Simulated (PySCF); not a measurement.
Gas-phase reaction: 2 HfCl4 + O3 + H2O ⇌ 2 HfCl3OH + 2 ClO

Computed with PySCF and rigid-rotor harmonic-oscillator thermochemistry at 1 bar. † marks an energy on the PBE0/def2-TZVP geometry and frequencies; other levels use their own. Open shells (unrestricted): ClO (multiplicity 2, electronic degeneracy 4); the rest are closed-shell singlets. Spin-orbit splitting is ignored; it lowers the true energy and changes the entropy of ClO. B3LYP is the form with VWN-RPA correlation. Hf: scalar-relativistic def2 core potential, no spin-orbit coupling. HfCl3OH: computed as isolated molecules; such fragments, hydroxides, amides, oligomers or adducts are transient or little studied in the gas. The harmonic model lacks anharmonicity and excited electronic states, which grow with temperature; levels with a mode under 35 cm⁻¹ are left out. Strong static correlation: O3. Soft modes under 120 cm⁻¹ make the harmonic entropy rough for HfCl4, HfCl3OH.

ΔH° and ΔS° at 298 K: B3LYP/def2-TZVP† -25 kJ, 57 J/K; PBE/def2-SVP 84 kJ, 52 J/K; PBE0/def2-QZVP† -13 kJ, 57 J/K; PBE0/def2-TZVP -8 kJ, 57 J/K; r2SCAN/def2-TZVP† 7 kJ, 57 J/K.

Q: With the heat capacities included, give log10 K (1 bar) at 500, 600, 1000, 1200, 1400 K from B3LYP/def2-TZVP†, PBE/def2-SVP, PBE0/def2-QZVP†, PBE0/def2-TZVP, r2SCAN/def2-TZVP†.

A: 
```tsv
T (K)	B3LYP/def2-TZVP†	PBE/def2-SVP	PBE0/def2-QZVP†	PBE0/def2-TZVP	r2SCAN/def2-TZVP†
500	5.6	-5.9	4.4	3.9	2.4
600	5.3	-4.4	4.3	3.8	2.5
1000	4.7	-1.3	4.1	3.8	3.0
1200	4.6	-0.4	4.1	3.9	3.2
1400	4.5	0.2	4.1	3.9	3.3
```
